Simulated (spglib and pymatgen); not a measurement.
## KEu(WO4)2: a form to analyse

```yaml
crystal:
  lattice:
    - [5.53092, -5.43207, 0.00000]
    - [5.53092, 5.43207, 0.00000]
    - [-4.84016, 0.00000, 5.70898]
  atoms:
    - { symbol: K, position: [0.29353, 0.70647, 0.75000] }
    - { symbol: K, position: [0.70647, 0.29353, 0.25000] }
    - { symbol: Eu, position: [0.27411, 0.72589, 0.25000] }
    - { symbol: Eu, position: [0.72589, 0.27411, 0.75000] }
    - { symbol: W, position: [0.18988, 0.19996, 0.71512] }
    - { symbol: W, position: [0.81012, 0.80004, 0.28488] }
    - { symbol: W, position: [0.80004, 0.81012, 0.78488] }
    - { symbol: W, position: [0.19996, 0.18988, 0.21512] }
    - { symbol: O, position: [0.45423, 0.27957, 0.81668] }
    - { symbol: O, position: [0.54577, 0.72043, 0.18332] }
    - { symbol: O, position: [0.72043, 0.54577, 0.68332] }
    - { symbol: O, position: [0.27957, 0.45423, 0.31668] }
    - { symbol: O, position: [0.24868, 0.12468, 0.94246] }
    - { symbol: O, position: [0.75132, 0.87532, 0.05754] }
    - { symbol: O, position: [0.87532, 0.75132, 0.55754] }
    - { symbol: O, position: [0.12468, 0.24868, 0.44246] }
    - { symbol: O, position: [0.12797, 0.91157, 0.47205] }
    - { symbol: O, position: [0.87203, 0.08843, 0.52795] }
    - { symbol: O, position: [0.08843, 0.87203, 0.02795] }
    - { symbol: O, position: [0.91157, 0.12797, 0.97205] }
    - { symbol: O, position: [0.12672, 0.43468, 0.86781] }
    - { symbol: O, position: [0.87328, 0.56532, 0.13219] }
    - { symbol: O, position: [0.56532, 0.87328, 0.63219] }
    - { symbol: O, position: [0.43468, 0.12672, 0.36781] }
```

Question: Give the reciprocal lattice vectors (with 2π) and the volume of the Brillouin zone.

Answer: rows in 1/Å:
```
 0.5680  -0.5783   0.4816
 0.5680   0.5783   0.4816
 0.0000   0.0000   1.1006
```

Zone volume 0.7231 Å⁻³.

Question: How many irreducible k-points remain of a Γ-centred 6×6×6 mesh, with time reversal?

Answer: 68 of 216.

The structure is the DFT-relaxed one (GGA, GGA+U or r2SCAN) of Materials Project entry mp-640227. By spglib and pymatgen, symprec 0.01 Å.
